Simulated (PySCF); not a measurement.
Calculation: PySCF with B3LYP-D3(BJ)/def2-TZVP // PBE0-D4/def2-TZVP. All species are isolated molecules in the gas phase. One relaxed conformer stands for a flexible species; it need not be the lowest. B3LYP has the VWN-RPA correlation part, as in Gaussian. Excitations are Tamm–Dancoff values on a coarser integration grid. The basis has no diffuse functions, so Rydberg states are missing or too high.

Reference species (SMILES): `O[SiH2]Cl` (H–O–Si–Cl torsion 61°) (neutral, multiplicity 1).

```yaml
T1 excitation (TDA): 7.14 eV
HOMO: -8.65 eV
```

Changed species: `OC[SiH2]O` (X = hydroxymethyl; the reference has X = chloro).

Task: Predict the effect on the T1 excitation (TDA) and HOMO.

Result: the T1 excitation (TDA) decreases by 1.35 eV, to 5.79 eV; the HOMO rises by 1.33 eV, to -7.32 eV.
